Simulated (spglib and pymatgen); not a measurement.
```cif
data_Cl36Fe6K18Na6
_chemical_formula_sum 'K18 Na6 Fe6 Cl36'
_space_group_name_H-M_alt 'R-3c :H'
_space_group_IT_number 167
_space_group_name_Hall '-R 3 2"c'
_cell_length_a 12.21399
_cell_length_b 12.21399
_cell_length_c 13.87488
_cell_angle_alpha 90.000
_cell_angle_beta 90.000
_cell_angle_gamma 120.000
loop_
_atom_site_label
_atom_site_type_symbol
_atom_site_symmetry_multiplicity
_atom_site_Wyckoff_symbol
_atom_site_fract_x
_atom_site_fract_y
_atom_site_fract_z
_atom_site_occupancy
K1 K 18 e 0.37627 0.37627 0.25000 1
Na1 Na 6 a 0.00000 0.00000 0.25000 1
Fe1 Fe 6 b 0.00000 0.00000 0.00000 1
Cl1 Cl 36 f 0.17800 0.15097 0.10632 1
```

**Question.** Describe the stacking of atomic layers parallel to (100) and the surface mesh of an ideal cut.

**Answer.** Surface mesh 12.214 Å × 13.875 Å, angle 90.0°, area 169.47 Å². The stacking repeats (up to a lateral shift) every 3.526 Å. Layers (atoms within 0.1 Å grouped), per mesh:

```json
[
 {"layer": "1", "height (Å)": "0.00", "atoms": "K2", "formal charge": "+2", "gap to next (Å)": "0.17"},
 {"layer": "2", "height (Å)": "0.17", "atoms": "Cl2", "formal charge": "-2", "gap to next (Å)": "0.29"},
 {"layer": "3", "height (Å)": "0.45", "atoms": "Fe2 K2 Na2", "formal charge": "+8", "gap to next (Å)": "0.29"},
 {"layer": "4", "height (Å)": "0.74", "atoms": "Cl2", "formal charge": "-2", "gap to next (Å)": "0.17"},
 {"layer": "5", "height (Å)": "0.91", "atoms": "K2", "formal charge": "+2", "gap to next (Å)": "1.17"},
 {"layer": "6", "height (Å)": "2.07", "atoms": "Cl4", "formal charge": "-4", "gap to next (Å)": "0.29"},
 {"layer": "7", "height (Å)": "2.36", "atoms": "Cl4", "formal charge": "-4", "gap to next (Å)": "1.17"}
]
```

With formal charges K +1, Na +1, Fe +2, Cl -1: the layers are charged, but a repeat unit that starts at layer 7 has no dipole, Tasker type II (non-polar for that cut).

Structure: Materials Project mp-23125, relaxed with DFT. Worked out with spglib and pymatgen to 0.01 Å.
